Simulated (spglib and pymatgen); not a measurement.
Space group P4/mbm (No. 127); a = 7.467 Å, b = 7.467 Å, c = 3.791 Å, α = 90.00°, β = 90.00°, γ = 90.00°

```csv
atom,site,symmetry,x,y,z
Y,4h,m.2m,0.1728,0.3272,0.5000
In,2a,4/m..,0.0000,0.0000,0.0000
Cu,4g,m.2m,0.3801,0.1199,0.0000
```

**Question.** Do the factor-group analysis of the Γ-point phonons.

**Answer.** Point group 4/mmm, 10 atoms in the primitive cell, 30 modes. Γ = 2A1g + 2A2g + 2B1g + 2B2g + 2Eg + A1u + 3A2u + 2B1u + 6Eu. Acoustic: A2u + Eu. IR active: 2A2u + 5Eu. Raman active: 2A1g + 2B1g + 2B2g + 2Eg. Silent: 2A2g + A1u + 2B1u. (Labels as in phonopy's character tables, standard setting.)

**Question.** Which tensor components does the point group allow?

**Answer.** 
| Item | Value |
|---|---|
| Point group | 4/mmm |
| Centre of inversion | yes |
| Chiral (Sohncke) group | no |
| Spontaneous polarisation | forbidden |
| Dielectric tensor | 2 independent; non-zero ε11, ε22, ε33 |
| Piezoelectric tensor | all zero |
| Elastic tensor | 6 independent; non-zero C11, C12, C13, C22, C23, C33, C44, C55, C66 |

(Cartesian frame: a along x, b in the xy plane; Voigt indices.)

The structure is the DFT-relaxed one (GGA, GGA+U or r2SCAN) of Materials Project entry mp-1079508. Analysis: spglib and pymatgen, 0.01 Å.
